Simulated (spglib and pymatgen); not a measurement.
Film: Lu2MgS4, Fd-3m, origin choice 1 (No. 227), a = b = c = 10.9307 Å, α = β = γ = 90.00°.

Substrate: CaF2, Fm-3m (No. 225), a = b = c = 5.5160 Å, α = β = γ = 90.00°; face (110).

Q: How well do low-index faces of Lu2MgS4 match CaF2 (110)? Give a small common cell within about 3 % in length and 1 % in angle.

A: Several could match; the one computed here: lattice matching after Zur and McGill, cells up to 250 Å², about 3 % in length and 1 % in angle, strain as put on the film; geometry alone, chemistry at the interface ignored.

```csv
film face,film meshes,substrate meshes,area (Å²),side 1 (Å),side 2 (Å),angle (°),strain 1 (%),strain 2 (%)
(001),none,–,–,–,–,–,–,–
(110),1,4,86.1,7.80,11.03,90.0,+0.9,+0.9
(111),4,10,215.2,7.80,27.58,90.0,+0.9,+3.0
(211),none,–,–,–,–,–,–,–
```

CaF2: Coordinates from mp-2741 of the Materials Project (computed, not measured).

Coordinates from mp-14304 of the Materials Project (computed, not measured). Worked out with spglib and pymatgen to 0.01 Å.
